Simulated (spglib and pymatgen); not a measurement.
Space group P6₃/mmc (No. 194); a = 3.283 Å, b = 3.283 Å, c = 13.769 Å, α = 90.00°, β = 90.00°, γ = 120.00°

```
atom  site  symmetry       x       y       z
----  ----  --------  ------  ------  ------
Nb      4f       3m.  0.3333  0.6667  0.0833
Sn      2d      -6m2  0.6667  0.3333  0.2500
C       2a      -3m.  0.0000  0.0000  0.0000
```

Task: Describe the stacking of atomic layers parallel to (110) and the surface mesh of an ideal cut.

Result: Surface mesh 5.687 Å × 13.769 Å, angle 90.0°, area 78.30 Å². The stacking repeats (up to a lateral shift) every 1.642 Å. Layers (atoms within 0.1 Å grouped), per mesh:

```tsv
layer	height (Å)	atoms	gap to next (Å)
1	0.00	Nb4 Sn2 C2	1.64
```

Coordinates from mp-5443 of the Materials Project (computed, not measured). (spglib and pymatgen; tolerance 0.01 Å.)
